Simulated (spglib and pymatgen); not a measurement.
```
CELL_PARAMETERS angstrom
     -2.20495     6.54678     3.05683
      2.20495    -6.54678     3.05683
      2.20495     6.54678    -3.05683
ATOMIC_POSITIONS crystal
  Cu 0.56914 0.73945 0.82969
  Cu 0.90976 0.73945 0.17031
  Sn 0.26615 0.76615 0.50000
  Te 0.69904 0.01875 0.68029
  Te 0.33846 0.01875 0.31971
  Te 0.95945 0.95945 0.00000
```

Question: Convert this structure to an XYZ file.

Answer: 
```xyz
6
Lattice="-2.2050 6.5468 3.0568 2.2050 -6.5468 3.0568 2.2050 6.5468 -3.0568" Properties=species:S:1:pos:R:3 pbc="T T T"
Cu     2.2050     4.3168     1.4639
Cu     0.0000     2.2300     4.5208
Sn     2.2050     0.0000     1.6272
Te     0.0000     8.9074     0.1146
Te     0.0000     4.1861     0.1146
Te     0.0000     0.0000     5.8658
```

The structure is the DFT-relaxed one (GGA, GGA+U or r2SCAN) of Materials Project entry mp-13089. (spglib and pymatgen; tolerance 0.01 Å.)
